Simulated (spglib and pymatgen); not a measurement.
Space group Pnma (No. 62); a = 6.5026 Å, b = 3.8775 Å, c = 7.2861 Å, α = β = γ = 90.00°

| atom | site | symmetry | x | y | z |
|---|---|---|---|---|---|
| Zr | 4c | .m. | 0.0120 | 0.7500 | 0.3119 |
| Ni | 4c | .m. | 0.3344 | 0.2500 | 0.4253 |
| As | 4c | .m. | 0.2163 | 0.2500 | 0.1045 |

Question: Decompose the zone-centre vibrations into irreducible representations and say which are IR or Raman active.

Answer: Point group mmm, 12 atoms in the primitive cell, 36 modes. Γ = 6Ag + 3B1g + 6B2g + 3B3g + 3Au + 6B1u + 3B2u + 6B3u. Acoustic: B1u + B2u + B3u. IR active: 5B1u + 2B2u + 5B3u. Raman active: 6Ag + 3B1g + 6B2g + 3B3g. Silent: 3Au. (Labels as in phonopy's character tables, standard setting.)

Coordinates from mp-1207428 of the Materials Project (computed, not measured). By spglib and pymatgen, symprec 0.01 Å.
